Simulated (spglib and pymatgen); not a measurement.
Space group Cmcm (No. 63); a = 3.880 Å, b = 11.125 Å, c = 7.154 Å, α = 90.00°, β = 90.00°, γ = 90.00°

```tsv
atom	site	symmetry	x	y	z
Y	4c	m2m	0.0000	0.5463	0.2500
Si	4c	m2m	0.0000	0.2669	0.2500
Os	8f	m..	0.0000	0.1654	0.5591
C	4a	2/m..	0.0000	0.0000	0.0000
```

Expand the sites to the full conventional cell.

20 atoms, in fractional coordinates:

```csv
atom,x,y,z
Y,0.0000,0.4537,0.7500
Y,0.0000,0.5463,0.2500
Y,0.5000,0.0463,0.2500
Y,0.5000,0.9537,0.7500
Si,0.0000,0.2669,0.2500
Si,0.0000,0.7331,0.7500
Si,0.5000,0.2331,0.7500
Si,0.5000,0.7669,0.2500
Os,0.0000,0.1654,0.5591
Os,0.0000,0.1654,0.9409
Os,0.0000,0.8346,0.0591
Os,0.0000,0.8346,0.4409
Os,0.5000,0.3346,0.0591
Os,0.5000,0.3346,0.4409
Os,0.5000,0.6654,0.5591
Os,0.5000,0.6654,0.9409
C,0.0000,0.0000,0.0000
C,0.0000,0.0000,0.5000
C,0.5000,0.5000,0.0000
C,0.5000,0.5000,0.5000
```

Coordinates from mp-1205527 of the Materials Project (computed, not measured). Analysis: spglib and pymatgen, 0.01 Å.
